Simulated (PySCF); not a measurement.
Gas-phase reaction: 2 HF + 3 SiH = 2 SiHF + SiH3

Computed with PySCF (xtb for GFN2) and rigid-rotor harmonic-oscillator thermochemistry at 1 bar. † marks an energy on the PBE0/def2-TZVP geometry and frequencies; other levels use their own. CCSD(T) freezes the core. Open shells (unrestricted): SiH (multiplicity 2, electronic degeneracy 4), SiH3 (multiplicity 2); the rest are closed-shell singlets. GFN2 has no spin-polarisation term. Spin-orbit splitting is ignored; it lowers the true energy and changes the entropy of SiH. SiHF: computed as isolated molecules; such fragments, hydroxides, amides, oligomers or adducts are transient or little studied in the gas. CCSD(T) isn't extrapolated to the basis-set limit; its ΔH°(298 K) is -630.3 kJ in def2-SVP and -659.0 kJ in def2-TZVPP. The harmonic model lacks anharmonicity and excited electronic states, which grow with temperature; levels with a mode under 35 cm⁻¹ are left out. Warning, large T1 diagnostic: SiH (CCSD(T)/def2-TZVPP†).

ΔH° and ΔS° at 298 K: CCSD(T)/def2-TZVPP† -659 kJ, -247 J/K; GFN2-xTB -898 kJ, -244 J/K; M06-2X/def2-TZVP† -704 kJ, -247 J/K; PBE/def2-TZVP† -686 kJ, -247 J/K; PBE0/def2-QZVP† -671 kJ, -247 J/K; ωB97M-V/def2-TZVP† -711 kJ, -247 J/K.

Problem. With the heat capacities included, give log10 K (1 bar) at 500, 600, 800, 1000, 1800 K from CCSD(T)/def2-TZVPP†, GFN2-xTB, M06-2X/def2-TZVP†, PBE/def2-TZVP†, PBE0/def2-QZVP†, ωB97M-V/def2-TZVP†.

Solution. 
| T (K) | CCSD(T)/def2-TZVPP† | GFN2-xTB | M06-2X/def2-TZVP† | PBE/def2-TZVP† | PBE0/def2-QZVP† | ωB97M-V/def2-TZVP† |
|---|---|---|---|---|---|---|
| 500 | 55.8 | 81.0 | 60.5 | 58.7 | 57.0 | 61.2 |
| 600 | 44.2 | 65.3 | 48.1 | 46.6 | 45.3 | 48.8 |
| 800 | 29.8 | 45.7 | 32.7 | 31.6 | 30.6 | 33.2 |
| 1000 | 21.2 | 33.9 | 23.5 | 22.6 | 21.8 | 23.9 |
| 1800 | 5.9 | 13.1 | 7.2 | 6.7 | 6.3 | 7.4 |
